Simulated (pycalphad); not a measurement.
All values are pycalphad results on the COST 507 light-alloy database (1999) (1 atm), not direct measurements. The database dates from 1999; later assessments differ in places, in temperatures and in the compounds included. Diffusion is slow at the low end, where real alloys seldom reach equilibrium.

**Al-0.25Zn (at.%): equilibrium cooling sequence**

```json
[
 {"T (K)": "932.5", "phases above": "LIQUID", "phases below": "FCC_A1 + LIQUID"},
 {"T (K)": "931.1", "phases above": "FCC_A1 + LIQUID", "phases below": "FCC_A1"}
]
```

Changes were sought between steps of 20 K, so a narrower field can be missed.

FCC_A1 is fcc.
